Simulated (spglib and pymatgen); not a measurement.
Ba₂ScTaO₆ in Fm-3m

```cif
data_Ba8O24Sc4Ta4
_chemical_formula_sum 'Ba8 Sc4 Ta4 O24'
_space_group_name_H-M_alt 'Fm-3m'
_space_group_IT_number 225
_space_group_name_Hall '-F 4 2 3'
_cell_length_a 8.31486
_cell_length_b 8.31486
_cell_length_c 8.31486
_cell_angle_alpha 90.000
_cell_angle_beta 90.000
_cell_angle_gamma 90.000
loop_
_atom_site_label
_atom_site_type_symbol
_atom_site_symmetry_multiplicity
_atom_site_Wyckoff_symbol
_atom_site_fract_x
_atom_site_fract_y
_atom_site_fract_z
_atom_site_occupancy
Ba1 Ba 8 c 0.25000 0.25000 0.25000 1
Sc1 Sc 4 b 0.50000 0.50000 0.50000 1
Ta1 Ta 4 a 0.00000 0.00000 0.00000 1
O1 O 24 e 0.00000 0.00000 0.24257 1
```

**Question.** How many optical modes are there at Γ, of which symmetry, and which show in IR and Raman spectra?

**Answer.** Point group m-3m, 10 atoms in the primitive cell, 30 modes. Γ = A1g + Eg + T1g + 2T2g + 5T1u + T2u. Acoustic: T1u. IR active: 4T1u. Raman active: A1g + Eg + 2T2g. Silent: T1g + T2u. (Labels as in phonopy's character tables, standard setting.)

Coordinates from mp-1205823 of the Materials Project (computed, not measured). Analysis: spglib and pymatgen, 0.01 Å.
